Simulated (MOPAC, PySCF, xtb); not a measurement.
Dimer: CH4 (SMILES C) (first 5 atoms) with C3H8O (SMILES CC(C)O); geometry from B3LYP-D3(BJ)/def2-TZVP, rigid monomers moved along the line of their centres of mass till H3···O9 is 2.98 Å.
(charge 0, multiplicity 1):
```xyz
17

C     -0.024     0.086     0.257
H      0.551     0.997     0.425
H     -0.028    -0.517     1.164
H     -1.047     0.350    -0.010
H      0.427    -0.477    -0.560
C      1.267     0.719     4.582
C      0.006    -0.097     4.833
C     -1.259     0.661     4.480
O     -0.001    -1.292     4.040
H      1.272     1.623     5.195
H      1.327     1.010     3.532
H      2.163     0.145     4.832
H     -0.032    -0.375     5.895
H     -2.136     0.035     4.646
H     -1.243     0.957     3.429
H     -1.351     1.559     5.093
H      0.812    -1.779     4.211
```

Interaction energies are E(AB) − E(A) − E(B) at the monomers' geometry in the complex; basis-set methods are counterpoise corrected. Rows marked so take none.

Rows in 3-21G carry no dispersion term and start afresh at each structure. The state that PM6 reach isn't checked.

Codes used: MOPAC for PM6 (differences of heats of formation); PySCF for 3-21G rows; xtb for the GFN methods. Values without a source in brackets are computed.

Q: One of these levels gives -4.8 kJ/mol for the interaction energy. Which?
(A) GFN2-xTB
(B) PM6
(C) B3LYP/3-21G (no counterpoise)

A: A, GFN2-xTB. The others give -1.7 (PM6), -8.8 (B3LYP/3-21G (no counterpoise))
